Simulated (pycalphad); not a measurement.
Source of the numbers: pycalphad with the COST 507 light-alloy database (1999); pressure 1 atm. The database dates from 1999; later assessments differ in places, in temperatures and in the compounds included. Amounts are mole fractions of atoms. Diffusion is slow at the low end, where real alloys seldom reach equilibrium.

Problem. Give the equilibrium state of Zr-1.393Al (wt.%) at 452 °C.

Solution. 
```
T = 725.00 K, P = 101325 Pa, N = 1 mol of atoms
G = -38318 J/mol, H = 7607 J/mol, S = 63.34 J/(mol K)  (SER reference)
chemical potentials (J/mol): Zr -34541, Al -117383
phase             fraction      x(Zr)      x(Al)
HCP_A3              0.9297     0.9699     0.0301
ALZR3               0.0703     0.7500     0.2500
```

Problem. Give the equilibrium state of Zr-1.393Al (wt.%) at 1727 °C.

Solution. BCC_A2, fraction 0.798, with 0.98 Al wt.%; LIQUID, fraction 0.202, with 3.1 Al wt.%.

Database names, with the compositions (at.%) that they take in these runs: ALZR3: Zr 75 Al 25. BCC_A2 is bcc; HCP_A3 is hcp.
